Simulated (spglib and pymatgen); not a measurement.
Space group Fd-3m, origin choice 1 (No. 227); a = 8.542 Å, b = 8.542 Å, c = 8.542 Å, α = 90.00°, β = 90.00°, γ = 90.00°

| atom | site | symmetry | x | y | z |
|---|---|---|---|---|---|
| Y | 8a | -43m | 0.0000 | 0.0000 | 0.0000 |
| Mg | 16d | .-3m | 0.6250 | 0.6250 | 0.6250 |

What layers does a cut along (111) meet, and what is the surface unit cell?

Surface mesh 6.040 Å × 6.040 Å, angle 120.0°, area 31.60 Å². The stacking repeats (up to a lateral shift) every 4.932 Å. Layers (atoms within 0.1 Å grouped), per mesh:

```tsv
layer	height (Å)	atoms	gap to next (Å)
1	0.00	Mg3	1.85
2	1.85	Y	0.62
3	2.47	Mg	0.62
4	3.08	Y	1.85
```

The structure is the DFT-relaxed one (GGA, GGA+U or r2SCAN) of Materials Project entry mp-1187860. (spglib and pymatgen; tolerance 0.01 Å.)
